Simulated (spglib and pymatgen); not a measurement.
**ZrZnNi4: one structure**

A powder of ZrZnNi4 is cubic.

Simulated powder pattern, Fe Kα, λ = 1.93735 Å (kinematic, ideal powder, no thermal factors, no anomalous dispersion; the 18 strongest lines at most, above 1 %, up to 2θ = 90°):

| 2θ (°) | I/Imax (%) |
|---|---|
| 28.96 | 1.4 |
| 33.57 | 1.0 |
| 48.20 | 37 |
| 57.22 | 100 |
| 60.02 | 32 |
| 70.55 | 1.9 |

Question: What lattice and cell parameters give these lines?

Answer: With 1/d² = (h² + k² + l²)/a², the values of sin²θ stand in the ratios 3 : 4 : 8 : 11 : 12 : 16. Centring F, a = 6.7093 Å, b = 6.7093 Å, c = 6.7093 Å, α = 90.00°, β = 90.00°, γ = 90.00°. Lines: 28.96° (111), 33.57° (200), 48.20° (220), 57.22° (311), 60.02° (222), 70.55° (400). The structure behind the pattern has space group F-43m (No. 216); the lines alone need not fix it.

Structure: Materials Project mp-11533, relaxed with DFT. By spglib and pymatgen, symprec 0.01 Å.
